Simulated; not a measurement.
This concerns the energy of the reaction as written. Reaction: C (graphite) + 2 Cr (bcc) → cell A. The sign is products less reactants.

Cell A: a sheet of composition Cr2C, 3 atoms, hexagonal cell of 2.80 Å (6.8 Å²), symmetry P-3m1 within 0.02 Å, 2.1 Å thick under 16 Å of vacuum, in-plane vectors relaxed; planes from bottom to top: Cr | C | Cr; a model cell; spin state with PBE: parallel moments, net moment 0.9 μB a cell, k-point mesh 18×18×1.
```
CELL_PARAMETERS angstrom
      2.79620     0.00000     0.00000
      1.39810     2.42158     0.00000
      0.00000     0.00000    18.29039
ATOMIC_POSITIONS crystal
  C  0.00000 0.00000 0.50000
  Cr 0.33333 0.33333 0.55727
  Cr 0.66667 0.66667 0.44273
```

Reference: C (graphite, P6₃/mmc), 4 atoms in the cell, k-point mesh 18×18×6 on the run's own vectors. Conventional cell: a = 2.4650 Å, b = 2.4650 Å, c = 6.7419 Å, α = 90.00°, β = 90.00°, γ = 120.00°.

Reference: Cr (bcc, Im-3m), 2 atoms in the cell; spin state with PBE: moments up on 1 and down on 1 atoms, net moment 0.0 μB a cell, k-point mesh 20×20×20 on the run's own vectors. Conventional cell: a = 2.829 Å, b = 2.829 Å, c = 2.829 Å, α = 90.00°, β = 90.00°, γ = 90.00°.

Plane-wave PAW calculations with the program, its default PAW set, cutoff 420 eV. The structures are at rest with PBE+D3(BJ); other levels are single points on them. Neutral cells; Fermi-Dirac smearing of at most 0.10 eV in the solids, energies taken to zero width. The lattices are those relaxed with PBE+D3(BJ), so at other levels the solids can be strained, which adds to the spread. A dispersion term (D3(BJ), or D4 for r2SCAN) was computed beside these levels and is taken off wherever the name lacks it. Nuclei at rest; no vibrational terms. Spin states are those reached from the starting moments, not proven ground states. Cell A has symmetry P-3m1 within 0.02 Å and got no random move, so less symmetric positions, which may lie lower, weren't tried.

### Question
Predict the value from PBE+D3(BJ).

### Answer
2.72 eV, for C (graphite) + 2 Cr (bcc) → cell A.

### Question
How does the value move with the functional?

### Answer
```json
[
 {"Functional": "PBE", "value (eV)": "2.19", "less PBE+D3(BJ)": "-0.53"}
]
```

The levels shown span 0.53 eV, from PBE (2.19) to PBE+D3(BJ) (2.72).
